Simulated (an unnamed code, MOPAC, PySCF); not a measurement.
Quantity: isomer energy relative to the lowest isomer of its set, in kcal/mol, for 12 gas-phase cases. Each level is set beside frozen-core CCSD(T)/cc-pVTZ (unnamed code) at the same geometry; that level has limits of its own, so these are differences and not errors against nature. The cases were drawn at random from main-group species without core potentials whose T1 diagnostic is under 0.02 (0.04 for open shells) and whose DFT solution showed no instability where it was tested. HF, MP2 and DFT values come from PySCF or the unnamed code, semi-empirical ones (differences of heats of formation) from MOPAC.

```csv
case,reference level,PBE-D3(BJ)/def2-TZVP
`[H]/N=C\C=N/[H]` (N–C–C–N torsion 180°) against `CNC#N`,8.80,8.01
`O=c1cc[nH]cc1` against `Oc1ccncc1` (H–O–C–C torsion 0°),3.82,0.43
`O[SiH]1[SiH2]O[SiH2]1` (H–O–Si–Si torsion 44°) against `O1[SiH2]O[SiH2][SiH2]1`,41.9,35.9
`NC/N=C/O` against `NCNC=O`,10.5,12.5
"`O=[SiH]O[SiH2][SiH3]` (O–Si–O–Si torsion 0°, Si–O–Si–Si torsion 0°) against `O1[SiH2]O[SiH2][SiH2]1`",50.8,45.5
`C1CC12C[SiH2]2` against `C#CC[SiH2]C`,19.4,11.7
`C=C1BO1` against `C=CB=O`,51.8,46.2
`[SiH2]=[SiH]O[SiH3]` (Si–Si–O–Si torsion 24°) against `O1[SiH2][SiH2][SiH2]1`,26.9,28.0
`B=BBC` against `BBB=C`,23.8,26.1
"`O=S(=O)(O)[OH2+]` against `O=S(O)(O)=[OH+]` (O–S–O–H torsion -40°, O–S–O–H torsion -40°)",15.1,10.5
`C1CSC1` against `CC(C)=S`,6.83,6.33
`CCC=C=[SiH2]` against `C#CC[SiH2]C`,24.0,19.4
```

Question: How far do PBE and the other levels lie from the reference level over this set, and where does PBE do worst and best?

Answer: 
```
level                    cases  mean signed difference  mean absolute difference  largest
-----------------------  -----  ----------------------  ------------------------  -------
PBE-D3(BJ)/def2-TZVP        12                   -2.75                      3.66    -7.78
ωB97X-D3(BJ)/def2-TZVP       4                   +0.31                      1.86    -3.10
frozen-core MP2/cc-pVTZ     12                   +0.96                      1.70    +4.09
B3LYP/3-21G                 11                   -0.11                      7.48    +13.7
B3LYP/6-311+G**             11                   -1.60                      3.06    -7.02
B3LYP/6-31G*                11                   -1.81                      2.98    -7.52
B3LYP/LANL2DZ                6                   -8.28                      9.43    -15.1
BP86/6-31G*                 11                   -4.23                      5.14    -10.7
M06-2X/6-31G*               11                   -0.07                      3.17    -8.42
PBE/6-31G*                  11                   -4.49                      5.73    -12.4
SVWN5/6-31G*                11                   -4.26                      5.99    -20.0
frozen-core MP2/6-31G*      11                   +0.12                      3.47    -7.50
HF/3-21G                    11                   +7.49                      10.3    +19.5
HF/6-31G*                   11                   +4.24                      4.40    +8.38
HF/STO-3G                   11                   +13.4                      15.4    +33.1
HF/cc-pVTZ                  12                   +4.60                      4.63    +10.9
AM1                         11                   -1.83                      10.6    +25.2
PM3                         11                   +1.93                      7.32    +27.2
PM6                         11                   -0.78                      6.47    -15.8
PM7                         11                   -5.47                      6.86    -23.0
```
PBE-D3(BJ)/def2-TZVP lies farthest off for `C1CC12C[SiH2]2` against `C#CC[SiH2]C` (-7.78 kcal/mol); `O[SiH]1[SiH2]O[SiH2]1` (H–O–Si–Si torsion 44°) against `O1[SiH2]O[SiH2][SiH2]1` (-5.98 kcal/mol); `C=C1BO1` against `C=CB=O` (-5.61 kcal/mol). It lies closest for `C1CSC1` against `CC(C)=S` (-0.50 kcal/mol); `[H]/N=C\C=N/[H]` (N–C–C–N torsion 180°) against `CNC#N` (-0.79 kcal/mol); `[SiH2]=[SiH]O[SiH3]` (Si–Si–O–Si torsion 24°) against `O1[SiH2][SiH2][SiH2]1` (+1.11 kcal/mol).
